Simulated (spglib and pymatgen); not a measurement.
Space group P4/mbm (No. 127); a = 7.187 Å, b = 7.187 Å, c = 4.211 Å, α = 90.00°, β = 90.00°, γ = 90.00°

```json
[
 {"atom": "Y", "site": "4h", "symmetry": "m.2m", "x": "0.1786", "y": "0.3214", "z": "0.5000"},
 {"atom": "Mg", "site": "2a", "symmetry": "4/m..", "x": "0.0000", "y": "0.0000", "z": "0.0000"},
 {"atom": "Si", "site": "4g", "symmetry": "m.2m", "x": "0.3827", "y": "0.1173", "z": "0.0000"}
]
```

### Question
Expand the sites to the full conventional cell.

### Answer
10 atoms, in fractional coordinates:

```
atom       x       y       z
----  ------  ------  ------
Y     0.1786  0.3214  0.5000
Y     0.3214  0.8214  0.5000
Y     0.6786  0.1786  0.5000
Y     0.8214  0.6786  0.5000
Mg    0.0000  0.0000  0.0000
Mg    0.5000  0.5000  0.0000
Si    0.1173  0.6173  0.0000
Si    0.3827  0.1173  0.0000
Si    0.6173  0.8827  0.0000
Si    0.8827  0.3827  0.0000
```

Coordinates from mp-1205496 of the Materials Project (computed, not measured). By spglib and pymatgen, symprec 0.01 Å.
